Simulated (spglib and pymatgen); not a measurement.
Space group P6₃/mcm (No. 193); a = b = 7.943 Å, c = 5.912 Å, α = β = 90.00°, γ = 120.00°

```json
[
 {"atom": "Sc", "site": "4d", "symmetry": "3.2", "x": "0.3333", "y": "0.6667", "z": "0.0000"},
 {"atom": "Sc", "site": "6g", "symmetry": "m2m", "x": "0.2408", "y": "0.2408", "z": "0.7500"},
 {"atom": "Ge", "site": "6g", "symmetry": "m2m", "x": "0.3934", "y": "0.3934", "z": "0.2500"}
]
```

Question: How many optical modes are there at Γ, of which symmetry, and which show in IR and Raman spectra?

Answer: Point group 6/mmm, 16 atoms in the primitive cell, 48 modes. Γ = 2A1g + 3A2g + B1g + 2B2g + 3E1g + 5E2g + 3A2u + 3B1u + 2B2u + 5E1u + 3E2u. Acoustic: A2u + E1u. IR active: 2A2u + 4E1u. Raman active: 2A1g + 3E1g + 5E2g. Silent: 3A2g + B1g + 2B2g + 3B1u + 2B2u + 3E2u. (Labels as in phonopy's character tables, standard setting.)

The structure is the DFT-relaxed one (GGA, GGA+U or r2SCAN) of Materials Project entry mp-17190. By spglib and pymatgen, symprec 0.01 Å.
